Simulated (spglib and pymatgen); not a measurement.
Given:

```yaml
crystal:
  lattice:
    - [4.04578, 0.00000, 0.00000]
    - [0.00000, 4.04578, 0.00000]
    - [0.00000, 0.00000, 6.44184]
  atoms:
    - { symbol: Tb, position: [0.00000, 0.50000, 0.31223] }
    - { symbol: Tb, position: [0.50000, 0.00000, 0.68777] }
    - { symbol: Fe, position: [0.00000, 0.00000, 0.00000] }
    - { symbol: Fe, position: [0.50000, 0.50000, 0.00000] }
    - { symbol: Si, position: [0.00000, 0.50000, 0.82332] }
    - { symbol: Si, position: [0.50000, 0.00000, 0.17668] }
```

Q: Determine the space group and list the independent atoms.

A: Tetragonal, point group 4/mmm, Pearson symbol tP6; the primitive cell holds 6 atoms. Sites, in one of the equivalent choices of origin:

Space group P4/nmm, origin choice 1 (No. 129); a = b = 4.046 Å, c = 6.442 Å, α = β = γ = 90.00°

```tsv
atom	site	symmetry	x	y	z
Tb	2c	4mm	0.0000	0.5000	0.3122
Fe	2a	-4m2	0.0000	0.0000	0.0000
Si	2c	4mm	0.5000	0.0000	0.1767
```

Coordinates from mp-21363 of the Materials Project (computed, not measured). Analysis: spglib and pymatgen, 0.01 Å.
